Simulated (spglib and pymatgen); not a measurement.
Simulated powder pattern, Cu Kα1, λ = 1.54056 Å (kinematic, ideal powder, no thermal factors, no anomalous dispersion; the 14 strongest lines at most, above 1 %, up to 2θ = 90°):

```json
[
 {"2θ (°)": "25.18", "I/Imax (%)": "75"},
 {"2θ (°)": "25.33", "I/Imax (%)": "57"},
 {"2θ (°)": "29.65", "I/Imax (%)": "80"},
 {"2θ (°)": "30.85", "I/Imax (%)": "35"},
 {"2θ (°)": "31.08", "I/Imax (%)": "53"},
 {"2θ (°)": "31.23", "I/Imax (%)": "62"},
 {"2θ (°)": "31.47", "I/Imax (%)": "99"},
 {"2θ (°)": "31.82", "I/Imax (%)": "88"},
 {"2θ (°)": "32.68", "I/Imax (%)": "36"},
 {"2θ (°)": "34.36", "I/Imax (%)": "66"},
 {"2θ (°)": "34.45", "I/Imax (%)": "71"},
 {"2θ (°)": "35.53", "I/Imax (%)": "67"},
 {"2θ (°)": "36.49", "I/Imax (%)": "100"},
 {"2θ (°)": "40.65", "I/Imax (%)": "40"}
]
```

Task: Pick the candidate that matches the pattern.
A. EuGa2, Imma (No. 74), a = 4.5574 Å, b = 7.5542 Å, c = 7.6728 Å, α = β = γ = 90.00°
B. EuGa, P-1 (No. 2), a = 5.7914 Å, b = 6.2360 Å, c = 6.4786 Å, α = 67.33°, β = 79.01°, γ = 83.70°
C. GaSe, R3m, hexagonal axes (No. 160), a = b = 3.7742 Å, c = 26.1141 Å, α = β = 90.00°, γ = 120.00°
D. GaP, F-43m (No. 216), a = b = c = 5.4516 Å, α = β = γ = 90.00°

Result: B, EuGa, P-1 (No. 2), a = 5.7914 Å, b = 6.2360 Å, c = 6.4786 Å, α = 67.33°, β = 79.01°, γ = 83.70°

Other candidates: GaP, DFT-relaxed, Materials Project mp-2490; GaSe, DFT-relaxed, Materials Project mp-11342; EuGa2, DFT-relaxed, Materials Project mp-22317.

Coordinates from mp-1079244 of the Materials Project (computed, not measured). Worked out with spglib and pymatgen to 0.01 Å.
